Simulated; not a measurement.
Run on the (001) slab of ScB2 (parent structure as set up here; 12 atoms in the cell): self-consistent single point.

Computed with PBE (plane waves, PAW).

```
CELL_PARAMETERS angstrom
      3.99920     0.00000     0.00000
     -3.99920     3.99920     0.00000
      0.00000     0.00000    25.89750
ATOMIC_POSITIONS crystal
  B  0.50000 0.00000 0.41810
  B  0.50000 0.50000 0.41810
  B  0.50000 0.50000 0.30891
  B  0.50000 0.00000 0.30891
  B  0.50000 0.00000 0.63649
  B  0.50000 0.50000 0.63649
  B  0.50000 0.50000 0.52730
  B  0.50000 0.00000 0.52730
  Sc 0.00000 0.00000 0.47270
  Sc 0.00000 0.50000 0.36351
  Sc 0.00000 0.00000 0.69109
  Sc 0.00000 0.50000 0.58189
```

Reference input (self-consistent single point, DFT, PBE, plane waves, default PAW files): basis.ecutwfc = 420 eV; kpoints.mp_grid.grid = 6 6 1; hamiltonian.xc = pbe; hamiltonian.pseudopotentials = {kind: paw} (the program's default PAW files); scf.occupations.method = cold; scf.occupations.width = 0.1 eV; efield.axis = 3; efield.dipole_correction = true. This run's input differs from it in these lines:

Input for the program:
```diff
@@ -19,3 +19,3 @@
 basis:
-  ecutwfc: 420.0
+  ecutwfc: 250.0
 kpoints:
```

The program printed (abridged):

```
SCF iter   1: F=—  HF=-9772.456645 eV  |F-HF|=—  |Δ(HF+E_count)|=         —  Δρ=1.08e-2  dr2=1.25e1  ethr=1.77e-3  p=0.254 e·Å  D=1.11e-1 V/Å  ΔV_dip=-2.88 eV  dr2_dipole=4.44e0  V_vac-E_F(+/−)=2.08/4.96 eV  ⟨swp⟩=10.6  Hψ=2376  notcnv=0
all-band conjugate gradients solve this SCF's bands
efield: sawtooth ramp at fractional position 0.9500 (placed from the atoms, in the widest stretch of the axis that holds none …
   [... lines left out ...]
WARN: efield: at this solve's end the planar-averaged density reaches 1.40e-5 e/Å³ inside the ramp window [0.9114, 0.0886] (bound 1e-5 e/Å³) …
SCF 1 converged in 11 iterations: F = -9772.080404 eV  dr2 = 4.34e-8
Stability not checked (fill_not_monotonic)
Free energy (F): -9772.080404 eV
Internal energy: -9772.076141 eV  (E = F + TS)
E sigma→0 (E₀):  -9772.078983 eV
Entropy (-TS):   -0.004263 eV (-0.355 meV/atom)
Fermi energy:    0.834443 eV
Dipole field:    D = 0.083027 V/Å  (p = 0.190048 e·Å, saw-weighted, corrected)
Work function:   Φ+ = 2.9830 eV   Φ− = 5.1338 eV
Levels:          The Fermi level and band energies are counted from a zero that moves with the ramp; work functions are not
   [... lines left out ...]
  atom   6  B      0.00000000    -0.00000000     0.25182199
  atom   7  B     -0.00000000     0.00000000     0.04722317
  atom   8  B      0.00000000     0.00000000     0.04722317
  atom   9  Sc     0.00000000     0.00000000    -0.09019624
  atom  10  Sc     0.00000000     0.00000000    -0.10629988
  atom  11  Sc     0.00000000    -0.00000000    -1.65938921
  atom  12  Sc     0.00000000     0.00000000     0.05018727
```

The run converged in 11 iterations. Against the reference run the free energy goes up by 187 meV/atom and the largest force goes from 1.752 to 1.659 eV/Å.

The starting cell was generated: these elements placed on a structure prototype, without a prior relaxation; it need not be a known phase or ordering of this composition. The slab is cut from that crystal, and its faces are unrelaxed. Spin polarisation is off, though cut faces can carry moments; the slab shows no gap. Forces in this geometry exceed 1 eV/Å. The cutoff lies below the one recommended for these files.
